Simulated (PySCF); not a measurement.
Gas-phase reaction: AlH2Cl + 2 HOCl + AlCl3 → 2 AlCl3.H2O

Energies from PySCF, thermal terms from the rigid-rotor harmonic-oscillator model, ideal gas at 1 bar. † marks an energy on the PBE0/def2-TZVP geometry and frequencies; other levels use their own. CCSD(T) freezes the core. All species are closed-shell singlets. B3LYP is the form with VWN-RPA correlation. Adducts (AlCl3.H2O) have no counterpoise correction, and HF, PBE, BLYP, B3LYP and PBE0 lack dispersion. AlH2Cl, AlCl3.H2O: computed as isolated molecules; such fragments, hydroxides, amides, oligomers or adducts are transient or little studied in the gas. CCSD(T) isn't extrapolated to the basis-set limit; its ΔH°(298 K) is -1052.2 kJ in def2-SVP and -1013.6 kJ in def2-TZVPP. The harmonic model lacks anharmonicity and excited electronic states, which grow with temperature; levels with a mode under 35 cm⁻¹ are left out. Soft modes under 120 cm⁻¹ make the harmonic entropy rough for AlCl3.H2O.

| level | ΔE electronic, kJ | ΔH°(298 K), kJ | ΔS°(298 K), J/K | ΔG°(1000 K), kJ |
|---|---|---|---|---|
| B3LYP/def2-TZVP† | -985 | -948 | -284 | -678 |
| CCSD(T)/def2-TZVPP† | -1050 | -1014 | -284 | -743 |
| PBE/def2-SVP | -1043 | -1006 | -292 | -727 |
| PBE0/def2-SVP† | -1097 | -1060 | -284 | -790 |
| r2SCAN/def2-TZVP† | -1053 | -1017 | -284 | -746 |
| LDA/def2-TZVP† | -1060 | -1023 | -284 | -753 |
| ωB97M-V/def2-TZVP† | -1047 | -1010 | -284 | -740 |
| ωB97X-V/def2-TZVP† | -1039 | -1002 | -284 | -731 |
ΔH° is lowest at PBE0/def2-SVP† and highest at B3LYP/def2-TZVP†. No reference value is set beside these.
